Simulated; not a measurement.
Related cells compared by their density of states at the Fermi level.

Cell A: TiAl3 (Cu3Au type, Pm-3m), 4 atoms in the cell; this is a structure built by hand that this text hasn't matched to a measured one; spin state with PBE: run without spin, k-point mesh 12×12×12 on the run's own vectors.
```
CELL_PARAMETERS angstrom
      3.98101     0.00000     0.00000
      0.00000     3.98101     0.00000
      0.00000     0.00000     3.98101
ATOMIC_POSITIONS crystal
  Ti 0.00000 0.00000 0.00000
  Al 0.50000 0.50000 0.00000
  Al 0.50000 0.00000 0.50000
  Al 0.00000 0.50000 0.50000
```

Cell B: TiAl3 (I4/mmm), 8 atoms in the cell; this is a cell whose start was taken from, or built on, an entry of a structure database, and that this text hasn't matched to a measured one; spin state with PBE: run without spin, k-point mesh 12×12×12 on the run's own vectors.
```yaml
crystal:
  lattice:
    - [0.00000, -3.89904, 0.00000]
    - [3.89904, 0.00000, 0.00000]
    - [-1.94952, 1.94952, 8.33237]
  atoms:
    - { symbol: Ti, position: [0.88083, 0.88083, 0.76166] }
    - { symbol: Ti, position: [0.11917, 0.11917, 0.23834] }
    - { symbol: Al, position: [0.50000, 0.00000, 0.00000] }
    - { symbol: Al, position: [0.00000, 0.50000, 0.00000] }
    - { symbol: Al, position: [0.25000, 0.75000, 0.50000] }
    - { symbol: Al, position: [0.75000, 0.25000, 0.50000] }
    - { symbol: Al, position: [0.62483, 0.62483, 0.24967] }
    - { symbol: Al, position: [0.37517, 0.37517, 0.75033] }
```

Cell C: TiAl3 (I4/mmm), 4 atoms in the cell; spin state with PBE: run without spin, k-point mesh 14×14×14 on the run's own vectors.
```xyz
4
Lattice="3.8483 0.0000 0.0000 0.0000 3.8483 0.0000 -1.9242 -1.9242 4.3058" Properties=species:S:1:pos:R:3 pbc="T T T"
Ti     0.0000     0.0000     0.0000
Al     1.9242     1.9242     0.0000
Al     1.9242     0.0000     2.1529
Al     0.0000     1.9242     2.1529
```

All numbers come from an electronic-structure code, plane waves with PAW, its PAW set soft_1, cutoff 500 eV. The structures are at rest with PBE; other levels are single points on them. Neutral cells; Fermi-Dirac smearing of at most 0.10 eV in the solids, energies taken to zero width. The lattices are those relaxed with PBE, so at other levels the solids can be strained. The structures are the rest points that the relaxations reached, not proven lowest. A dispersion term ran beside these levels; it doesn't touch the electrons. Both spins, broadened by a Gaussian of 0.2 eV on the run's mesh.

Q: Give the density of states at the Fermi level (states/eV per atom) at the level r2SCAN, cell by cell.

A: 
| cell | r2SCAN |
|---|---|
| A | 0.54 |
| B | 0.33 |
| C | 0.42 |

With r2SCAN the value is lowest for B and highest for A.
